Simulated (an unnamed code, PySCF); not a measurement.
Reaction (SMILES): [Br][Ge]([Br])([Br])[Br] [tetrabromogermane] -> [Br][Ge]([Br])[Br] + Br atom (the Br-Ge bond at the site shown breaks; other sites are not compared here)
Structures are relaxed separately at B3LYP-D3(BJ)/def2-TZVP in the unnamed code. Frequencies are from the unnamed code.

Quantity: bond dissociation energy (enthalpy at 298 K, with B3LYP-D3(BJ) rigid-rotor harmonic-oscillator terms), in kJ/mol. Correlated levels leave the core frozen unless marked. Open shells are spin-unrestricted. No spin-orbit coupling. Frozen are the shells of the preceding noble gas and the d and f shells that filled before the atom's block. No relativistic terms. CBS marks a two-point X^-3 extrapolation of the correlation energy; Hartree-Fock from the larger set. The bracket is a focal-point correction in the basis named.

```
level                                                     program  bond dissociation energy (kJ/mol)
-------------------------------------------------  --------------  ---------------------------------
HF/cc-pVTZ                                                unnamed                              221.0
HF-D3(BJ)/def2-TZVPD                                PySCF + dftd3                              266.3
BLYP-D3(BJ)/def2-TZVPD                            unnamed + dftd3                              287.1
revPBE-D3(BJ)/def2-TZVPD                          unnamed + dftd3                              300.1
B3LYP-D4/def2-TZVPD                               unnamed + dftd4                              299.2
PBE0-D3(BJ)/def2-TZVP                             unnamed + dftd3                              320.1
PBE0/def2-QZVPP                                           unnamed                              309.6
r2SCAN0-D4/def2-TZVPD                             unnamed + dftd4                              315.9
wB97X-V/def2-TZVPD                                        unnamed                              327.5
B2GP-PLYP-D3(BJ)/def2-TZVPD                       unnamed + dftd3                              323.9
MP2/STO-3G                                                unnamed                              355.3
RI-MP2/aug-cc-pVTZ                                        unnamed                              341.9
RI-MP2/cc-pVQZ                                            unnamed                              348.6
SCS-MP2/cc-pVDZ                                           unnamed                              299.2
SCS-MP2/aug-cc-pVTZ                                       unnamed                              329.2
CCSD/aug-cc-pVTZ                                          unnamed                              309.4
CCSD(T)/6-31G                                             unnamed                              213.4
CCSD(T)/6-31G*                                            unnamed                              293.3
CCSD(T)/cc-pVQZ                                           unnamed                              325.9
RI-MP2/CBS(cc-pVTZ,cc-pVQZ)+[CCSD(T)-MP2]/cc-pVDZ         unnamed                              336.6
CCSD(T)/CBS(cc-pVTZ,cc-pVQZ)                              unnamed                              334.2
```
